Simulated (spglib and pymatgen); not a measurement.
A powder of Y6Ni20P13 is hexagonal.

Simulated powder pattern, Cu Kα, λ = 1.54184 Å (kinematic, ideal powder, no thermal factors, no anomalous dispersion; the 18 strongest lines at most, above 1 %, up to 2θ = 90°):

```
2θ (°)  I/Imax (%)
------  ----------
29.40          8.1
32.18          5.2
35.73          6.0
37.17           13
37.63          9.1
38.10          100
40.79           10
43.33          8.9
43.73          9.4
46.14           11
48.49           24
50.34          9.2
52.15           22
58.04          9.1
69.17          6.0
71.86          5.1
73.96           15
83.55          9.2
```

Task: Index the lines and give the lattice centring and cell parameters.

Result: Centring P, a = 12.648 Å, b = 12.648 Å, c = 3.755 Å, α = 90.00°, β = 90.00°, γ = 120.00°. Lines: 29.40° (3 1 -4 0)+(1 3 -4 0), 32.18° (2 1 -3 1)+(1 2 -3 1), 35.73° (3 2 -5 0)+(2 3 -5 0), 37.17° (2 2 -4 1), 37.63° (1 4 -5 0)+(4 1 -5 0), 38.10° (3 1 -4 1)+(1 3 -4 1), 40.79° (4 0 -4 1), 43.33° (2 3 -5 1)+(3 2 -5 1), 43.73° (2 4 -6 0)+(4 2 -6 0), 46.14° (1 5 -6 0)+(5 1 -6 0), 48.49° (0002), 50.34° (2 4 -6 1)+(4 2 -6 1), 52.15° (2 5 -7 0)+(5 2 -7 0), 58.04° (5 2 -7 1)+(2 5 -7 1), 69.17° (1 5 -6 2)+(5 1 -6 2), 71.86° (4 5 -9 1)+(5 4 -9 1), 73.96° (2 5 -7 2)+(5 2 -7 2), 83.55° (3 1 -4 3)+(1 3 -4 3). The structure behind the pattern has space group P-6 (No. 174); the lines alone need not fix it.

The structure is the DFT-relaxed one (GGA, GGA+U or r2SCAN) of Materials Project entry mp-541124. Worked out with spglib and pymatgen to 0.01 Å.
